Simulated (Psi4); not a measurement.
Input file for Psi4: SAPT0/jun-cc-pV(D+d)Z on C3H10O2 (a complex), monomers drawn apart or pushed together.

```
memory 2025 MB

molecule dimer {
0 1
O    -0.50999344   -0.24998942    0.81977079
H    -0.89635129    0.48937373    0.34103602
H    -0.84043481   -0.16947427    1.73175371
--
0 1
C     1.37389426   -1.09404968    5.39625882
C     0.46571255    0.07829319    5.73458470
C     1.03632668    1.41130656    5.29055834
O    -0.81333165   -0.05826819    5.07640049
H     2.33626758   -0.99073868    5.90139411
H     1.54620341   -1.14097286    4.31981886
H     0.93082240   -2.04001480    5.71841068
H     0.28866576    0.10479376    6.81656808
H     0.34431463    2.22045083    5.52577813
H     1.21555784    1.40398695    4.21416711
H     1.98186266    1.60513672    5.79870824
H    -1.20192832   -0.90306187    5.33031529
units angstrom
symmetry c1
no_reorient
no_com
}

set {
  basis jun-cc-pV(D+d)Z
  scf_type df
  freeze_core true
}

energy('sapt0')
```

The log:

```
[...]
==> Input File <==

--------------------------------------------------------------------------
memory 2025 MB

molecule dimer {
0 1
O    -0.50999344   -0.24998942    0.81977079
H    -0.89635129    0.48937373    0.34103602
H    -0.84043481   -0.16947427    1.73175371
--
0 1
C     1.37389426   -1.09404968    5.39625882
C     0.46571255    0.07829319    5.73458470
C     1.03632668    1.41130656    5.29055834
O    -0.81333165   -0.05826819    5.07640049
H     2.33626758   -0.99073868    5.90139411
H     1.54620341   -1.14097286    4.31981886
H     0.93082240   -2.04001480    5.71841068
H     0.28866576    0.10479376    6.81656808
H     0.34431463    2.22045083    5.52577813
H     1.21555784    1.40398695    4.21416711
H     1.98186266    1.60513672    5.79870824
H    -1.20192832   -0.90306187    5.33031529
units angstrom
symmetry c1
no_reorient
no_com
}

set {
  basis jun-cc-pV(D+d)Z
  scf_type df
  freeze_core true
}

energy('sapt0')
--------------------------------------------------------------------------


   => Loading Basis Set <=

    Name: JUN-CC-PV(D+D)Z
    Role: ORBITAL
    Keyword: BASIS
    atoms 1, 7      entry O          line   256 file jun-cc-pv_dpd_z.gbs
    atoms 2-3, 8-15 entry H          line    60 file jun-cc-pv_dpd_z.gbs
    atoms 4-6       entry C          line   188 file jun-cc-pv_dpd_z.gbs

   => Loading Basis Set <=

    Name: JUN-CC-PV(D+D)Z
    Role: ORBITAL
    Keyword: BASIS
    atoms 1, 7      entry O          line   256 file jun-cc-pv_dpd_z.gbs
    atoms 2-3, 8-15 entry H          line    60 file jun-cc-pv_dpd_z.gbs
    atoms 4-6       entry C          line   188 file jun-cc-pv_dpd_z.gbs


  //>>>>>>>>>>>>>>>>>>>>>>>>>>>>>>>>>>>//
  //              Dimer HF             //
  //<<<<<<<<<<<<<<<<<<<<<<<<<<<<<<<<<<<//

   => Libint2 <=

    Primary   basis highest AM E, G, H:  7, 6, 3
    Auxiliary basis highest AM E, G, H:  7, 7, 4
    Onebody   basis highest AM E, G, H:  -, -, -
    Solid Harmonics ordering:            Gaussian


   => Loading Basis Set <=

    Name: JUN-CC-PV(D+D)Z
    Role: ORBITAL
    Keyword: BASIS
    atoms 1, 7      entry O          line   256 file jun-cc-pv_dpd_z.gbs
    atoms 2-3, 8-15 entry H          line    60 file jun-cc-pv_dpd_z.gbs
    atoms 4-6       entry C          line   188 file jun-cc-pv_dpd_z.gbs


         ---------------------------------------------------------
                                   SCF
               by Justin Turney, Rob Parrish, Andy Simmonett
                          and Daniel G. A. Smith
                              RHF Reference
                        1 Threads,   1931 MiB Core
         ---------------------------------------------------------

  ==> Geometry <==

    Molecular point group: c1
    Full point group: C1

    Geometry (in Angstrom), charge = 0, multiplicity = 1:

       Center              X                  Y                   Z               Mass
    ------------   -----------------  -----------------  -----------------  -----------------
         O           -0.509993440000    -0.249989420000     0.819770790000    15.994914619570
         H           -0.896351290000     0.489373730000     0.341036020000     1.007825032230
         H           -0.840434810000    -0.169474270000     1.731753710000     1.007825032230
         C            1.373894260000    -1.094049680000     5.396258820000    12.000000000000
         C            0.465712550000     0.078293190000     5.734584700000    12.000000000000
         C            1.036326680000     1.411306560000     5.290558340000    12.000000000000
         O           -0.813331650000    -0.058268190000     5.076400490000    15.994914619570
         H            2.336267580000    -0.990738680000     5.901394110000     1.007825032230
         H            1.546203410000    -1.140972860000     4.319818860000     1.007825032230
         H            0.930822400000    -2.040014800000     5.718410680000     1.007825032230
         H            0.288665760000     0.104793760000     6.816568080000     1.007825032230
         H            0.344314630000     2.220450830000     5.525778130000     1.007825032230
         H            1.215557840000     1.403986950000     4.214167110000     1.007825032230
         H            1.981862660000     1.605136720000     5.798708240000     1.007825032230
         H           -1.201928320000    -0.903061870000     5.330315290000     1.007825032230

  Running in c1 symmetry.

  Rotational constants: A =      0.14926  B =      0.00926  C =      0.00925 [cm^-1]
  Rotational constants: A =   4474.70306  B =    277.74902  C =    277.22632 [MHz]
  Nuclear repulsion =  181.247375188957676

  Charge       = 0
  Multiplicity = 1
  Electrons    = 44
  Nalpha       = 22
  Nbeta        = 22

  ==> Algorithm <==

  SCF Algorithm Type is DF.
  DIIS enabled.
  MOM disabled.
  Fractional occupation disabled.
  Guess Type is SAD.
  Energy threshold   = 1.00e-08
  Density threshold  = 1.00e-08
  Integral threshold = 1.00e-12

  ==> Primary Ba
[...]
140A     33.515396

    Final Occupation by Irrep:
              A
    DOCC [    17 ]
    NA   [    17 ]
    NB   [    17 ]

  @DF-RHF Final Energy:  -193.14158113245401

   => Energetics <=

    Nuclear Repulsion Energy =            134.5864964116640294
    One-Electron Energy =                -528.6820699297784358
    Two-Electron Energy =                 200.9539923856603991
    Total Energy =                       -193.1415811324540073

Computation Completed


Properties will be evaluated at   0.000000,   0.000000,   0.000000 [a0]

Properties computed using the SCF density matrix


 Multipole Moments:

 ------------------------------------------------------------------------------------
     Multipole            Electronic (a.u.)      Nuclear  (a.u.)        Total (a.u.)
 ------------------------------------------------------------------------------------

 L = 1.  Multiply by 2.5417464519 to convert [e a0] to [Debye]
 Dipole X            :        -33.9760213           34.3754669            0.3994456
 Dipole Y            :         -4.5508722            4.0945356           -0.4563365
 Dipole Z            :       -344.9183296          345.3753712            0.4570416
 Magnitude           :                                                    0.7593990

 ------------------------------------------------------------------------------------

  Constructing Basis Sets for SAPT...

   => Loading Basis Set <=

    Name: (JUN-CC-PV(D+D)Z AUX)
    Role: RIFIT
    Keyword: DF_BASIS_SAPT
    atoms 1, 7      entry O          line   188 file jun-cc-pvdz-ri.gbs
    atoms 2-3, 8-15 entry H          line    30 file jun-cc-pvdz-ri.gbs
    atoms 4-6       entry C          line   100 file jun-cc-pvdz-ri.gbs

   => Loading Basis Set <=

    Name: (JUN-CC-PV(D+D)Z AUX)
    Role: JKFIT
    Keyword: DF_BASIS_ELST
    atoms 1, 7      entry O          line   258 file jun-cc-pvdz-jkfit.gbs
    atoms 2-3, 8-15 entry H          line    70 file jun-cc-pvdz-jkfit.gbs
    atoms 4-6       entry C          line   146 file jun-cc-pvdz-jkfit.gbs


  //>>>>>>>>>>>>>>>>>>>>>>>>>>>>>>>>>>>//
  //               SAPT0               //
  //<<<<<<<<<<<<<<<<<<<<<<<<<<<<<<<<<<<//



        SAPT0
    Ed Hohenstein
     6 June 2009

      Orbital Information
  --------------------------
    NSO        =       140
    NMO        =       140
    NRI        =       465
    NRI (Elst) =       625
    NOCC A     =         5
    NOCC B     =        17
    FOCC A     =         1
    FOCC B     =         4
    NVIR A     =       135
    NVIR B     =       123

    Elst10,r            =    -0.002727262342 [Eh]
    Exch10              =     0.000104951948 [Eh]
    Exch10 (S^2)        =     0.000104942045 [Eh]

    Maxiter = 50
    CPHF R converge = 1.000000E-08

    Iter     Energy [mEh]          dE [mEh]         Residual      Time [s]
       1      -0.03695427       0.036954266     1.518171e-03             0
       2      -0.04414300       0.007188735     8.349029e-04             0
       3      -0.04792832       0.003785321     1.691539e-04             0
       4      -0.04791053      -0.000017795     4.459712e-05             0
       5      -0.04779741      -0.000113113     6.740426e-06             0
       6      -0.04781791       0.000020492     1.286075e-06             0
       7      -0.04781625      -0.000001658     2.952124e-07             0
       8      -0.04781618      -0.000000073     8.492787e-08             0
       9      -0.04781627       0.000000090     1.299762e-08             0
      10      -0.04781625      -0.000000013     3.122791e-09             0

    CHF Iterations converged

    Maxiter = 50
    CPHF R converge = 1.000000E-08

    Iter     Energy [mEh]          dE [mEh]         Residual      Time [s]
       1      -0.07493806       0.074938057     1.930037e-03             0
       2      -0.08625482       0.011316765     1.082733e-03             0
       3      -0.09383076       0.007575941     2.311364e-04             0
       4      -0.09395090       0.000120141     6.611516e-05             0
       5      -0.09368558      -0.000265318     1.891590e-05             1
       6      -0.09366634      -0.000019244     5.256908e-06             1
       7      -0.09368500       0.000018663     1.328988e-06             1
       8      -0.09368515       0.000000150     3.182196e-07             1
       9      -0.09368441      -0.000000743     9.493704e-08             1
      10      -0.09368436      -0.000000056     2.675883e-08             1
      11      -0.09368442       0.000000068     5.668897e-09             1

    CHF Iterations converged

    Ind20,r (A<-B)      =    -0.000047816252 [Eh]
    Ind20,r (B<-A)      =    -0.000093684423 [Eh]
    Ind20,r             =    -0.000141500676 [Eh]
    Exch-Ind20,r (A<-B) =     0.000002183010 [Eh]
    Exch-Ind20,r (B<-A) =     0.000015643400 [Eh]
    Exch-Ind20,r        =     0.000017826410 [Eh]
    Disp20              =    -0.000364998249 [Eh]
    Disp20 (SS)         =    -0.000182499124 [Eh]
    Disp20 (OS)         =    -0.000182499124 [Eh]
    Exch-Disp20         =     0.000007906275 [Eh]
    Exch-Disp20 (SS)    =     0.000004867298 [Eh]
    Exch-Disp20 (OS)    =     0.000003038977 [Eh]

    SAPT Results
  --------------------------------------------------------------------------------------------------------
    Electrostatics                 -2.72726234 [mEh]      -1.71138296 [kcal/mol]      -7.16042629 [kJ/mol]
      Elst10,r                     -2.72726234 [mEh]      -1.71138296 [kcal/mol]      -7.16042629 [kJ/mol]

    Exchange                        0.10495195 [mEh]       0.06585834 [kcal/mol]       0.27555130 [kJ/mol]
      Exch10                        0.10495195 [mEh]       0.06585834 [kcal/mol]       0.27555130 [kJ/mol]
      Exch10(S^2)                   0.10494205 [mEh]       0.06585213 [kcal/mol]       0.27552530 [kJ/mol]

    Induction                      -0.13662648 [mEh]      -0.08573441 [kcal/mol]      -0.35871278 [kJ/mol]
      Ind20,r                      -0.14150068 [mEh]      -0.08879301 [kcal/mol]      -0.37150997 [kJ/mol]
      Exch-Ind20,r                  0.01782641 [mEh]       0.01118624 [kcal/mol]       0.04680323 [kJ/mol]
      delta HF,r (2)               -0.01295222 [mEh]      -0.00812764 [kcal/mol]      -0.03400604 [kJ/mol]

    Dispersion                     -0.35709197 [mEh]      -0.22407860 [kcal/mol]      -0.93754485 [kJ/mol]
      Disp20                       -0.36499825 [mEh]      -0.22903986 [kcal/mol]      -0.95830277 [kJ/mol]
      Exch-Disp20                   0.00790628 [mEh]       0.00496126 [kcal/mol]       0.02075792 [kJ/mol]
      Disp20 (SS)                  -0.18249912 [mEh]      -0.11451993 [kcal/mol]      -0.47915138 [kJ/mol]
      Disp20 (OS)                  -0.18249912 [mEh]      -0.11451993 [kcal/mol]      -0.47915138 [kJ/mol]
      Exch-Disp20 (SS)              0.00486730 [mEh]       0.00305428 [kcal/mol]       0.01277909 [kJ/mol]
      Exch-Disp20 (OS)              0.00303898 [mEh]       0.00190699 [kcal/mol]       0.00797883 [kJ/mol]

  Total HF                         -2.75893688 [mEh]      -1.73125903 [kcal/mol]      -7.24358778 [kJ/mol]
  Total SAPT0                      -3.11602885 [mEh]      -1.95533763 [kcal/mol]      -8.18113262 [kJ/mol]

  Special recipe for scaled SAPT0 (see Manual):
    Electrostatics sSAPT0          -2.72726234 [mEh]      -1.71138296 [kcal/mol]      -7.16042629 [kJ/mol]
    Exchange sSAPT0                 0.10495195 [mEh]       0.06585834 [kcal/mol]       0.27555130 [kJ/mol]
    Induction sSAPT0               -0.13662144 [mEh]      -0.08573125 [kcal/mol]      -0.35869953 [kJ/mol]
    Dispersion sSAPT0              -0.35708974 [mEh]      -0.22407719 [kcal/mol]      -0.93753897 [kJ/mol]
  Total sSAPT0                     -3.11602157 [mEh]      -1.95533305 [kcal/mol]      -8.18111350 [kJ/mol]
  --------------------------------------------------------------------------------------------------------



*** Psi4 exiting successfully. Buy a developer a beer!
```

The run finished.

Cost: very roughly 18 core-seconds.
